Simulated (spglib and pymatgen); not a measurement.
Film: YCoSi2, Cmcm (No. 63), a = 4.0234 Å, b = 16.1839 Å, c = 3.9542 Å, α = β = γ = 90.00°.

Substrate: Cu, Fm-3m (No. 225), a = b = c = 3.5774 Å, α = β = γ = 90.00°; face (111).

Question: How well do low-index faces of YCoSi2 match Cu (111)? Give a small common cell within about 3 % in length and 1 % in angle.

Answer: This is not unique; one that fits is lattice matching after Zur and McGill, cells up to 250 Å², about 3 % in length and 1 % in angle, strain as put on the film; geometry alone, chemistry at the interface ignored.

| film face | film meshes | substrate meshes | area (Å²) | side 1 (Å) | side 2 (Å) | angle (°) | strain 1 (%) | strain 2 (%) |
|---|---|---|---|---|---|---|---|---|
| (100) | none | – | – | – | – | – | – | – |
| (010) | 8 | 23 | 127.5 | 9.12 | 14.08 | 82.8 | +1.7 | -1.7 |
| (001) | 7 | 39 | 216.1 | 15.80 | 15.80 | 60.0 | -2.4 | -2.7 |
| (110) | 5 | 30 | 166.3 | 9.12 | 18.24 | 87.8 | -1.2 | +2.0 |

Cu: Structure: Materials Project mp-30, relaxed with DFT.

Coordinates from mp-1078782 of the Materials Project (computed, not measured). Analysis: spglib and pymatgen, 0.01 Å.
